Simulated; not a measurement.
Output of an unnamed-code run (abridged):

```
WARN dft: RAYON_NUM_THREADS=1 ignored (pool sized by the plan → 1); use --threads N
Pseudopotentials: kind: paw
Pseudopotential: Si, paw, valence charge 4
Pseudopotential: Mg, paw, valence charge 10
Pseudopotential: Pd, paw, valence charge 18
Crystal: 31 atoms, lattice volume = 498.678 Å³
Basis set: ecut = 420.4159175005146 eV, 9721 PW (Γ)
Bands: 178, of which v1, the nominal top of the filled ones, is band 147 counted from 1 (146 counted from 0)
Symmetry: 1 space group operations
Space group: P1 (ITA 1), of the structure as read, at distance tolerance 7.9e-5 Å
k-points: 14 of 27 (time reversal used)
PAW frozen core: Si, regenerated for the run's functional, and the local potential with it
PAW frozen core: Mg, regenerated for the run's functional, and the local potential with it
PAW frozen core: Pd, regenerated for the run's functional, and the local potential with it
Initial density: superposition of atomic densities (neutral atoms: chi_scale 0, normalization atom), corrected by the library's trained network
Initial wavefunctions: pseudopotential atomic-orbital guess
Eigensolver: davidson
Functional: x = slater, c = lda
SCF iter   1: F=—  HF=-87708.403755 eV  |F-HF|=—  |Δ(HF+E_count)|=         —  Δρ=7.29e-3  dr2=4.56e-1  ethr=1.77e-3  ⟨swp⟩=5.7  Hψ=9637  notcnv=0
all-band conjugate gradients solve this SCF's bands
preconditioner: auto → Kerker (q_TF=auto, 2.498 Å⁻¹)
SCF iter   2: F=—  HF=-87708.342642 eV  |F-HF|=—  |Δ(HF+E_count)|=   6.11e-2  S|Δr|=    0.00e0  Δρ=3.75e-3  dr2=1.95e-1  ethr=1.55e-4  ⟨swp⟩=1.0  Hψ=2870  notcnv=0
SCF iter   3: F=—  HF=-87708.312017 eV  |F-HF|=—  |Δ(HF+E_count)|=   3.06e-2  S|Δr|=    0.00e0  Δρ=8.49e-4  dr2=2.47e-2  ethr=6.63e-5  ⟨swp⟩=2.0  Hψ=2492  notcnv=0
SCF iter   4: F=—  HF=-87708.308019 eV  |F-HF|=—  |Δ(HF+E_count)|=   4.00e-3  S|Δr|=    0.00e0  Δρ=3.13e-4  dr2=1.18e-3  ethr=8.39e-6  ⟨swp⟩=2.0  Hψ=3295  notcnv=0
SCF iter   5: F=—  HF=-87708.307782 eV  |F-HF|=—  |Δ(HF+E_count)|=   2.37e-4  S|Δr|=    0.00e0  Δρ=9.10e-5  dr2=1.67e-4  ethr=4.00e-7  ⟨swp⟩=2.0  Hψ=3295  notcnv=0
SCF iter   6: F=—  HF=-87708.307735 eV  |F-HF|=—  |Δ(HF+E_count)|=   4.70e-5  S|Δr|=    0.00e0  Δρ=4.24e-5  dr2=1.83e-5  ethr=5.67e-8  ⟨swp⟩=2.0  Hψ=3340  notcnv=0
SCF iter   7: F=—  HF=-87708.306922 eV  |F-HF|=—  |Δ(HF+E_count)|=   8.13e-4  S|Δr|=    0.00e0  Δρ=1.83e-5  dr2=4.24e-6  ethr=6.21e-9  ⟨swp⟩=2.0  Hψ=4074  notcnv=0
SCF iter   8: F=—  HF=-87708.306921 eV  |F-HF|=—  |Δ(HF+E_count)|=   4.71e-7  S|Δr|=    0.00e0  Δρ=9.72e-6  dr2=9.25e-7  ethr=1.44e-9  ⟨swp⟩=2.0  Hψ=3862  notcnv=0
SCF iter   9: F=—  HF=-87708.306921 eV  |F-HF|=—  |Δ(HF+E_count)|=   1.21e-7  S|Δr|=    0.00e0  Δρ=3.42e-6  dr2=1.70e-7  ethr=3.15e-10  ⟨swp⟩=2.0  Hψ=3851  notcnv=0
SCF iter  10: F=-87708.306921 eV  HF=-87708.306921 eV  |F-HF|=1.62e-8  |Δ(HF+E_count)|=   2.52e-8  S|Δr|=    0.00e0  Δρ=1.58e-6  dr2=2.13e-8  ethr=3.40e-11  ⟨swp⟩=11.6  Hψ=11296  notcnv=0
SCF 1 converged in 10 iterations: F = -87708.306921 eV  dr2 = 2.13e-8
SCF converged after 10 iterations
Stability not checked (fill_not_monotonic)
Free energy (F): -87708.306921 eV
Harris-Foulkes:  -87708.306921 eV  (|F-HF|=1.62e-8)
Internal energy: -87708.173213 eV  (E = F + TS)
E sigma→0 (E₀):  -87708.262352 eV
Entropy (-TS):   -0.133708 eV (-4.313 meV/atom)
Fermi energy:    12.348620 eV
--- Per-component energies (eV) ---
  E_band       = -4091.551988
  E_kinetic    = 6191.927973
  E_local      = -40194.116389  (includes V_loc(G=0)·N_el)
  E_nonlocal   = 3112.800576
  E_hartree    = 16693.221464
  E_xc         = -2722.007280
  E_vxc        = -3086.728270  (∫ρ·V_xc dr)
  E_paw        = -45355.114911  (= ΣΔE_a)
  E_vpaw       = -3501.869123  (= ΣTr[D̂ρ^β])
  E_aug_tail   = 0.002010  (compensation charges beyond the density's cutoff)
  E_ewald      = -25443.795683
  E_core_change = 8.909026  (= ΣΔE_core)
  E_smearing   = -0.133708  (= −TS)
  E_closure    = -0.000000  (closes the sum)
  Σ components = -87708.306921   (vs F -87708.306921, Δ=0.00e0)
--- Forces (eV/Å), atoms counted from 1 ---
  atom   1  Si     0.31589918     0.40703090     0.72346448
  atom   2  Si     0.09809132    -0.57432015    -0.45498748
  atom   3  Si     0.01839934    -0.84723085     0.20237765
  atom   4  Si    -0.29521016     0.35537777    -0.63858606
  atom   5  Mg    -0.12971221    -0.15070160    -0.09544781
  atom   6  Mg    -0.17295455     0.10603865     0.22176491
   [... 20 lines left out ...]
  atom  27  Pd     0.27107936    -0.73525360    -0.11337341
  atom  28  Pd    -0.34610067    -0.02813635     0.07177134
  atom  29  Pd    -0.04517185     0.88360522    -0.08453107
  atom  30  Pd     0.03535764     0.55708029    -0.48291856
  atom  31  Pd    -0.25279983     0.04814030     0.77783251
  max |Σ_I F_I| component: 8.50e-6 eV/Å
--- Stress (GPa, compression-positive) ---
       -4.277626       0.158885       0.097585
        0.158885      -4.888120       0.154039
        0.097585       0.154039      -4.635085
  P = ⅓ Tr σ = -4.6003 GPa (-46.003 kbar)
  The stress holds the Pulay correction. Without it, at fixed plane waves, as pw.x and ABINIT print it: P = -4.6346 GPa
--- Band table (eV; the first three rows and the last of 14) ---
  k-point 0: bands = ["-73.5053", "-73.4888", "-73.4684", "-73.4549", "-73.3992", "-73.3535", "-73.0845", "-73.0349", "-73.0248", "-72.9253", "-63.6229", "-63.2495", "-63.2423", "-63.2345", "-63.2204", "-39.4046", "-39.3698", "-39.3591", "-39.3329", [...]
  k-point 1: bands = ["-73.5053", "-73.4888", "-73.4684", "-73.4549", "-73.3992", "-73.3535", "-73.0845", "-73.0349", "-73.0248", "-72.9253", "-63.6229", "-63.2495", "-63.2423", "-63.2345", "-63.2204", "-39.4046", "-39.3698", "-39.3591", "-39.3329", [...]
  k-point 2: bands = ["-73.5053", "-73.4888", "-73.4684", "-73.4549", "-73.3992", "-73.3535", "-73.0845", "-73.0349", "-73.0248", "-72.9253", "-63.6229", "-63.2495", "-63.2423", "-63.2345", "-63.2204", "-39.4046", "-39.3698", "-39.3591", "-39.3329", [...]
  k-point 13: bands = ["-73.5053", "-73.4888", "-73.4684", "-73.4549", "-73.3992", "-73.3535", "-73.0845", "-73.0349", "-73.0248", "-72.9253", "-63.6229", "-63.2495", "-63.2423", "-63.2345", "-63.2204", "-39.4046", "-39.3698", "-39.3591", [...]
```

The structure:

```
CELL_PARAMETERS angstrom
      0.00000     6.29405     6.29405
      6.29405     0.00000     6.29405
      6.29405     6.29405     0.00000
ATOMIC_POSITIONS crystal
  Si 0.56838 0.56763 0.57263
  Si 0.28902 0.57072 0.57096
  Si 0.57959 0.56591 0.28609
  Si 0.57367 0.28788 0.56885
  Mg 0.34988 0.35135 0.35411
  Mg 0.94800 0.34942 0.35275
  Mg 0.35709 0.35503 0.94081
  Mg 0.35352 0.94149 0.34898
  Si 0.95278 0.95177 0.42155
  Si 0.67392 0.41339 0.95540
  Si 0.94881 0.95971 0.67843
  Si 0.40980 0.68109 0.95403
  Si 0.41522 0.95660 0.95159
  Si 0.95522 0.67721 0.41233
  Si 0.67739 0.95337 0.95464
  Si 0.95444 0.40806 0.68211
  Si 0.67273 0.95384 0.41662
  Si 0.95517 0.41489 0.95328
  Si 0.41524 0.95131 0.67407
  Si 0.95634 0.67798 0.95498
  Mg 0.00008 0.99617 0.00256
  Pd 0.13082 0.12906 0.13071
  Pd 0.60865 0.13568 0.12819
  Pd 0.13093 0.12927 0.61021
  Pd 0.12907 0.61177 0.13256
  Pd 0.74178 0.26294 0.25803
  Pd 0.74679 0.25542 0.73933
  Pd 0.25788 0.73853 0.74153
  Pd 0.25738 0.74512 0.25583
  Pd 0.73511 0.74821 0.25166
  Pd 0.25528 0.25916 0.74516
```

Task: Write an input that gives this output.

Result: Other spellings and defaults could give the same log, and not every line can be read from it. The input that was run (DFT, LDA (PW92), plane waves, default PAW files made with PBE):

Input for the unnamed code:
```yaml
crystal:
  lattice:
    - [0.000000, 6.294050, 6.294050]
    - [6.294050, 0.000000, 6.294050]
    - [6.294050, 6.294050, 0.000000]
  atoms:
    - { symbol: Si, position_ang: [7.176841, 7.181561, 7.150079] }
    - { symbol: Si, position_ang: [7.185835, 5.412795, 5.411291] }
    - { symbol: Si, position_ang: [5.362505, 5.448639, 7.209841] }
    - { symbol: Si, position_ang: [5.392308, 7.191078, 5.422632] }
    - { symbol: Mg, position_ang: [4.440188, 4.430955, 4.413558] }
    - { symbol: Mg, position_ang: [4.419518, 8.187004, 8.166058] }
    - { symbol: Mg, position_ang: [8.156113, 8.169092, 4.482131] }
    - { symbol: Mg, position_ang: [8.122320, 4.421595, 8.150908] }
    - { symbol: Si, position_ang: [8.643745, 8.650064, 11.987346] }
    - { symbol: Si, position_ang: [8.615264, 10.255040, 6.843571] }
    - { symbol: Si, position_ang: [10.310567, 10.241949, 12.012358] }
    - { symbol: Si, position_ang: [10.291496, 8.584027, 6.866110] }
    - { symbol: Si, position_ang: [12.010224, 8.602777, 8.634304] }
    - { symbol: Si, position_ang: [6.857619, 8.607434, 10.274640] }
    - { symbol: Si, position_ang: [12.009085, 10.272015, 10.264060] }
    - { symbol: Si, position_ang: [6.861603, 10.300496, 8.575631] }
    - { symbol: Si, position_ang: [8.625687, 6.856423, 10.237719] }
    - { symbol: Si, position_ang: [8.611362, 12.011917, 8.623245] }
    - { symbol: Si, position_ang: [10.230217, 6.856197, 8.601128] }
    - { symbol: Si, position_ang: [10.277957, 12.029950, 10.286486] }
    - { symbol: Mg, position_ang: [-0.008044, 0.016591, -0.023640] }
    - { symbol: Pd, position_ang: [1.635056, 1.646121, 1.635735] }
    - { symbol: Pd, position_ang: [1.660817, 4.637733, 4.684831] }
    - { symbol: Pd, position_ang: [4.654374, 4.664804, 1.637743] }
    - { symbol: Pd, position_ang: [4.684844, 1.646706, 4.662846] }
    - { symbol: Pd, position_ang: [3.279011, 6.292835, 6.323777] }
    - { symbol: Pd, position_ang: [6.261050, 9.353770, 6.308010] }
    - { symbol: Pd, position_ang: [9.315603, 6.290337, 6.271473] }
    - { symbol: Pd, position_ang: [6.300029, 3.230176, 6.309791] }
    - { symbol: Pd, position_ang: [6.293244, 6.210780, 9.336078] }
    - { symbol: Pd, position_ang: [6.321240, 6.296807, 3.237949] }
basis:
  ecutwfc: 30.9 Ry
kpoints:
  mp_grid: { grid: [3, 3, 3] }
hamiltonian:
  xc: lda
  pseudopotentials: { kind: paw }
scf:
  occupations: { method: cold, width: 0.02 Ry }
output:
  forces: true
  eigenvalues: true
  stress: true
```

The starting cell comes from a database of published, mostly measured structures (it also holds non-ambient and calculated ones), without a prior relaxation at this level. Its atoms were displaced at random from the sites of space group no. 216. Spin polarisation is off. With a pressure of about -5 GPa the cell is away from its equilibrium volume at this level. Forces in this geometry exceed 1 eV/Å. The unnamed code's pressure includes its estimate of the finite-basis (Pulay) stress.

The unnamed code is an electronic-structure program.
